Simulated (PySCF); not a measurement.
Gas-phase reaction: SnH2Cl2 + Cl2 = SnCl4 + H2

Method: PySCF energies plus ideal-gas RRHO corrections (1 bar). † marks an energy on the PBE0/def2-TZVP geometry and frequencies; other levels use their own. CCSD(T) freezes the core. All species are closed-shell singlets. B3LYP is the form with VWN-RPA correlation. Sn: scalar-relativistic def2 core potential, no spin-orbit coupling. SnH2Cl2: computed as isolated molecules; such fragments, hydroxides, amides, oligomers or adducts are transient or little studied in the gas. CCSD(T) isn't extrapolated to the basis-set limit.

```tsv
level	ΔH°(298 K), kJ
B3LYP/def2-TZVP†	___
BLYP/def2-TZVP†	___
CCSD(T)/def2-SVP†	-323
CCSD(T)/def2-TZVPP†	-311
PBE/def2-TZVP†	___
PBE0/def2-SVP†	___
PBE0/def2-TZVP	-300
r2SCAN/def2-TZVP†	-319
LDA/def2-TZVP†	-286
ωB97X-V/def2-TZVP†	-310
```

Problem. What belongs in the gaps?

Solution. 
- B3LYP/def2-TZVP†, ΔH°(298 K), kJ: -294
- BLYP/def2-TZVP†, ΔH°(298 K), kJ: -287
- PBE/def2-TZVP†, ΔH°(298 K), kJ: -292
- PBE0/def2-SVP†, ΔH°(298 K), kJ: -310
